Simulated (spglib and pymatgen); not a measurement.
Ta₃As structure problem

Space group C2/c (No. 15); a = 14.7560 Å, b = 5.1061 Å, c = 14.5827 Å, α = γ = 90.00°, β = 90.35°

| atom | site | symmetry | x | y | z |
|---|---|---|---|---|---|
| Ta | 8f | 1 | 0.4311 | 0.0021 | 0.1725 |
| Ta | 8f | 1 | 0.0716 | 0.0062 | 0.1747 |
| Ta | 8f | 1 | 0.2530 | 0.2401 | 0.2022 |
| Ta | 8f | 1 | 0.0488 | 0.2499 | 0.5020 |
| Ta | 8f | 1 | 0.1583 | 0.2513 | 0.0015 |
| Ta | 8f | 1 | 0.2490 | 0.2698 | 0.4093 |
| As | 8f | 1 | 0.1051 | 0.0054 | 0.3540 |
| As | 8f | 1 | 0.3899 | 0.0100 | 0.3484 |

Primitive lattice vectors (Å):
```
 7.3780  -2.5531   0.0000
 7.3780   2.5531   0.0000
-0.0896   0.0000  14.5825
```

### Question
Give the reciprocal lattice vectors (with 2π) and the volume of the Brillouin zone.

### Answer
rows in 1/Å:
```
 0.4258  -1.2305   0.0026
 0.4258   1.2305   0.0026
 0.0000   0.0000   0.4309
```

Zone volume 0.4515 Å⁻³.

### Question
Reduce the Γ-centred 8×8×4 Monkhorst–Pack mesh by symmetry and time reversal: how many points are left?

### Answer
78 of 256.

The structure is the DFT-relaxed one (GGA, GGA+U or r2SCAN) of Materials Project entry mp-30523. Analysis: spglib and pymatgen, 0.01 Å.
